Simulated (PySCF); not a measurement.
Sn(H)3(NMe2) (C2H9NSn), SMILES C[N](C)[SnH3]. Coordinates come from a PBE-D3(BJ)/def2-SVP optimisation. The structure was generated by enumeration; whether it is a known compound was not checked. The def2 effective core potentials stand for the cores of Sn; spin–orbit coupling is left out.

Problem. Give the equilibrium geometry at PBE-D3(BJ)/def2-SVP (PySCF confirms it by a frequency run) as bond lengths and angles, and its point group. (Estimate from the structure and the level; the computed values follow.)

Solution. point group Cs.
Atoms: Sn1 N2 C3 C4 H5 H6 H7 H8 H9 H10 H11 H12 H13. Bonded distances (Å): Sn1–N2 2.073, Sn1–H5 1.744, Sn1–H6 1.726, Sn1–H7 1.726, N2–C3 1.449, N2–C4 1.449, C3–H8 1.116, C3–H9 1.123, C3–H10 1.110, C4–H11 1.123, C4–H12 1.116, C4–H13 1.110. Bond angles (°): N2–Sn1–H5 113.5, N2–Sn1–H6 105.1, N2–Sn1–H7 105.1, H5–Sn1–H6 110.1, H5–Sn1–H7 110.1, H6–Sn1–H7 112.9, Sn1–N2–C3 117.4, Sn1–N2–C4 117.4, C3–N2–C4 113.1, N2–C3–H8 110.1, N2–C3–H9 114.6, N2–C3–H10 110.9, H8–C3–H9 106.4, H8–C3–H10 107.0, H9–C3–H10 107.6, N2–C4–H11 114.6, N2–C4–H12 110.1, N2–C4–H13 110.9, H11–C4–H12 106.4, H11–C4–H13 107.6, H12–C4–H13 107.0.
